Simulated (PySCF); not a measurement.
Vertical excitations of a molecule C3H6O2Si from TDA-PBE/def2-SVPD run with PySCF, as energy in eV (oscillator strength): 5.98 (0.001), 6.17 (0.001), 6.21 (0.001), 6.45 (0.014), 6.52 (0.035), 6.56 (0.003), 6.61 (0.015), 6.72 (0.011), 6.85 (0.006), 7.00 (0.038). Lowest triplet (TDA): 4.94 eV. Coordinates come from a B3LYP-D3(BJ)/def2-SVP optimisation. The values are those of a single conformer.

Q: Pick the molecule that these values belong to.
(A) C=CC(=O)O[SiH3]
(B) [SiH3]C=C1OCO1
(C) CC1=CO[SiH2]O1
(D) C#C[Si](C)(O)O

A: D, C#C[Si](C)(O)O
